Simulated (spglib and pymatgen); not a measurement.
Space group P2₁/c (No. 14); a = 5.476 Å, b = 5.648 Å, c = 9.445 Å, α = γ = 90.00°, β = 124.99°

```
atom  site  symmetry       x       y       z
----  ----  --------  ------  ------  ------
La      4e         1  0.2386  0.4550  0.2499
Co      2d        -1  0.5000  0.0000  0.5000
Ru      2a        -1  0.0000  0.0000  0.0000
O       4e         1  0.7447  0.2123  0.0406
O       4e         1  0.1696  0.2006  0.4572
O       4e         1  0.3334  0.0207  0.2533
```

**Question.** Generate every atomic position in the conventional cell.

**Answer.** 20 atoms, in fractional coordinates:

```
atom       x       y       z
----  ------  ------  ------
La    0.2386  0.0450  0.7500
La    0.2386  0.4550  0.2500
La    0.7614  0.5450  0.7500
La    0.7614  0.9550  0.2500
Co    0.5000  0.0000  0.5000
Co    0.5000  0.5000  0.0000
Ru    0.0000  0.0000  0.0000
Ru    0.0000  0.5000  0.5000
O     0.2553  0.7123  0.4594
O     0.2553  0.7877  0.9594
O     0.7447  0.2123  0.0406
O     0.7447  0.2877  0.5406
O     0.1696  0.2006  0.4572
O     0.1696  0.2994  0.9572
O     0.8304  0.7006  0.0428
O     0.8304  0.7994  0.5428
O     0.3333  0.0207  0.2533
O     0.3333  0.4793  0.7533
O     0.6667  0.5207  0.2467
O     0.6667  0.9793  0.7467
```

Structure: Materials Project mp-1211319, relaxed with DFT. Analysis: spglib and pymatgen, 0.01 Å.
